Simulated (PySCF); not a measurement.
Gas-phase reaction: 2 MgCl₂ + 2 H₂ + Br₂ = 2 MgBr + 4 HCl

Method: PySCF energies plus ideal-gas RRHO corrections (1 bar). 'Table' is the NASA 1993 thermochemical table (part measured, part estimated). † marks an energy on the PBE0/def2-TZVP geometry and frequencies; other levels use their own. MP2 freezes the core. Open shells (unrestricted): MgBr (multiplicity 2); the rest are closed-shell singlets. B3LYP is the form with VWN-RPA correlation. For Mg the outer core is correlated in a valence basis, which is rough. Br: all electrons, no relativistic terms. For this reaction the table lies outside the span of B3LYP, CCSD(T), M06-2X, MP2, PBE0, r2SCAN, ωB97M-V, ωB97X-V in their largest bases here; which side is off was not settled. MP2 isn't extrapolated to the basis-set limit; its ΔH°(298 K) is 341.4 kJ in def2-SVP and 341.0 kJ in def2-TZVPP. The harmonic model lacks anharmonicity and excited electronic states, which grow with temperature; levels with a mode under 35 cm⁻¹ are left out. Soft modes under 120 cm⁻¹ make the harmonic entropy rough for MgCl₂. The table's entry may be an old estimate for MgCl₂, MgBr (not checked at source).

log10 K (1 bar standard state):

```
T (K)  table  B3LYP/def2-TZVP†  MP2/def2-SVP†  MP2/def2-TZVPP†  PBE/def2-SVP
-----  -----  ----------------  -------------  ---------------  ------------
500    -23.7             -28.6          -26.0            -26.0         -30.3
800    -11.7             -14.6          -12.9            -12.9         -15.7
1600    -2.1              -3.2           -2.4             -2.4          -3.8
1800    -1.0              -2.0           -1.2             -1.2          -2.5
2500     1.3               0.7            1.3              1.3           0.4
```
Ten kJ in ΔG° is worth 1.04 decades in K at 500 K and 0.21 at 2500 K.
